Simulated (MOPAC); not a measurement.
Input for MOPAC: PM7 on LiB+, 2S+1 = 2, a spin state set in the input, which need not be the lowest, a point of a bond scan (R = 2.595 Å). Charge +1.

```
PM7 1SCF PRECISE CHARGE=1 UHF MS=0.5 THREADS=1
BLi

Li     0.00000000 1     0.00000000 1     0.00000000 1
B      0.00000000 1     0.00000000 1     2.59547900 1
```

The log:

```
*******************************************************************************
 **                                                                           **
 **                              MOPAC v23.2.5                                **
 **                                                                           **
 *******************************************************************************
 ** MOPAC's Digital Object Identifier: https://doi.org/10.5281/zenodo.6511958 **
 **                                                                           **
 ** Please cite the open-source release paper for use of this MOPAC version:  **
 ** J. E. Moussa and J. J. P. Stewart (2026)                                  **
 ** MOPAC: An open-source semiempirical molecular orbital program             **
 ** J. Open Source Softw., 11(119), 8025, https://doi.org/10.21105/joss.08025 **
 *******************************************************************************

                              PM7 CALCULATION RESULTS

 *******************************************************************************
 *  PM7        - The PM7 Hamiltonian to be used
 *  UHF        - UNRESTRICTED HARTREE-FOCK CALCULATION
 *
 *
 *
 *                 CHARGE ON SYSTEM = +1
 *
 *
 *
 *  MS=        - IN MECI, MAGNETIC COMPONENT OF SPIN =  0.5
 *  PRECISE    - TIGHTER CRITERIA TO BE USED
 *  1SCF       - DO 1 SCF AND THEN STOP
 *  THREADS=1  - MULTI-THREADING NOT USED
 *  T=         - A TIME OF 172800.0 SECONDS REQUESTED
 *  DUMP=N     - RESTART FILE WRITTEN EVERY 7200.0 SECONDS REQUESTED
 *******************************************************************************
PM7 1SCF PRECISE CHARGE=1 UHF MS=0.5 THREADS=1
 BLi

   ATOM   CHEMICAL          X               Y               Z
  NUMBER   SYMBOL      (ANGSTROMS)     (ANGSTROMS)     (ANGSTROMS)

     1      Li          0.00000000  *   0.00000000  *   0.00000000  *
     2       B          0.00000000  *   0.00000000  *   2.59547900  *



          CARTESIAN COORDINATES

    NO.       ATOM           X           Y           Z

     1        Li          0.0000      0.0000      0.0000
     2         B          0.0000      0.0000      2.5955

 General Reference for PM7:
 "Optimization of Parameters for Semiempirical Methods VI: More Modifications to the
 NDDO Approximations and Re-optimization of Parameters", J. J. P. Stewart, J. Mol. Mod., 1:32, 19 (2013)
 https://link.springer.com/article/10.1007/s00894-012-1667-x

           Empirical Formula: Li B  =     2 atoms



      MOLECULAR POINT GROUP   :   C*v


          UHF CALCULATION, NO. OF ALPHA ELECTRONS =    2
                           NO. OF BETA  ELECTRONS =    1

 -------------------------------------------------------------------------------
 PM7 1SCF PRECISE CHARGE=1 UHF MS=0.5 THREADS=1
 BLi



     1SCF WAS SPECIFIED, SO BFGS WAS NOT USED
     SCF FIELD WAS ACHIEVED


                              PM7 CALCULATION
                                                       MOPAC v23.2.5 Linux




          FINAL HEAT OF FORMATION =        275.25821 KCAL/MOL =    1151.68034 KJ/MOL


          COSMO AREA              =         87.79 SQUARE ANGSTROMS
          COSMO VOLUME            =         70.39 CUBIC ANGSTROMS

          IONIZATION POTENTIAL    =         13.935774 EV
          ALPHA SOMO LUMO (EV)    =        -13.936 -6.740
          BETA  SOMO LUMO (EV)    =        -15.680 -8.228
          NO. OF ALPHA ELECTRONS  =          2
          NO. OF BETA  ELECTRONS  =          1
          MOLECULAR WEIGHT        =         17.7500         POINT GROUP:  C*v

          MOLECULAR DIMENSIONS (Angstroms)

            Atom       Atom       Distance
            B     2   Li     1     2.59548
            B     2   Li     1     0.00000
           Li     1    B     2     0.00000


          SCF CALCULATIONS        =          1





   ATOM   CHEMICAL          X               Y               Z
  NUMBER   SYMBOL      (ANGSTROMS)     (ANGSTROMS)     (ANGSTROMS)

     1      Li          0.00000000  *   0.00000000  *   0.00000000  *
     2       B          0.00000000  *   0.00000000  *   2.59547900  *

                             CARTESIAN COORDINATES

   1   Li        0.000000000     0.000000000     0.000000000
   2    B        0.000000000     0.000000000     2.595479000


           Empirical Formula: Li B  =     2 atoms



      MOLECULAR POINT GROUP   :   C*v


          ALPHA EIGENVALUES
 -15.32825 -13.93577  -6.73960  -4.66079  -1.99495  -1.71247  -1.71153  -1.69319


           BETA EIGENVALUES
 -15.67991  -8.22848  -7.21441  -4.56952  -1.69799  -1.69702  -1.68827  -1.26303


              NET ATOMIC CHARGES AND DIPOLE CONTRIBUTIONS

  ATOM NO.   TYPE          CHARGE      No. of ELECS.   s-Pop       p-Pop
    1         Li           0.977253        0.0227     0.02258     0.00017
    2          B           0.022747        2.9773     0.04019     2.93706
 DIPOLE           X         Y         Z       TOTAL
 POINT-CHG.     0.000     0.000    -7.309     7.309
 HYBRID         0.000    -0.000     1.303     1.303
 SUM            0.000    -0.000    -6.006     6.006


          ATOMIC ORBITAL ELECTRON POPULATIONS

     Atom    s        px        py        pz
    1 Li   0.02258   0.00000   0.00000   0.00016
    2  B   0.04019   1.00000   0.00000   1.93706


                    (SZ)    =    0.500000
                    (S**2)  =    0.756319


          ATOMIC ORBITAL SPIN POPULATIONS

    Atom   Total    s     px     py     pz
         Atomic
    1 Li  0.0041  0.004  0.000  0.000  0.000
    2  B  0.9959  0.021  1.000  0.000 -0.025

 **********************
 *                    *
 * JOB ENDED NORMALLY *
 *                    *
 **********************




 == MOPAC DONE ==
```

The run finished.

Cost: about 0.020 core-seconds (a rough figure).
